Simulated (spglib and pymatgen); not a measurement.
```yaml
crystal:
  lattice:
    - [0.00000, 4.15517, 4.15517]
    - [4.15517, 0.00000, 4.15517]
    - [4.15517, 4.15517, 0.00000]
  atoms:
    - { symbol: Ba, position: [0.25000, 0.25000, 0.25000] }
    - { symbol: Sr, position: [0.75000, 0.75000, 0.75000] }
    - { symbol: Fe, position: [0.50000, 0.50000, 0.50000] }
    - { symbol: Bi, position: [0.00000, 0.00000, 0.00000] }
    - { symbol: O, position: [0.74395, 0.25605, 0.25605] }
    - { symbol: O, position: [0.74395, 0.74395, 0.25605] }
    - { symbol: O, position: [0.25605, 0.74395, 0.74395] }
    - { symbol: O, position: [0.25605, 0.25605, 0.74395] }
    - { symbol: O, position: [0.25605, 0.74395, 0.25605] }
    - { symbol: O, position: [0.74395, 0.25605, 0.74395] }
```

### Question
Write the same structure as an XYZ file.

### Answer

```xyz
10
Lattice="0.0000 4.1552 4.1552 4.1552 0.0000 4.1552 4.1552 4.1552 0.0000" Properties=species:S:1:pos:R:3 pbc="T T T"
Ba     2.0776     2.0776     2.0776
Sr     6.2327     6.2327     6.2327
Fe     4.1552     4.1552     4.1552
Bi     0.0000     0.0000     0.0000
O      2.1279     4.1552     4.1552
O      4.1552     4.1552     6.1825
O      6.1825     4.1552     4.1552
O      4.1552     4.1552     2.1279
O      4.1552     2.1279     4.1552
O      4.1552     6.1825     4.1552
```

The structure is the DFT-relaxed one (GGA, GGA+U or r2SCAN) of Materials Project entry mp-1522159. (spglib and pymatgen; tolerance 0.01 Å.)
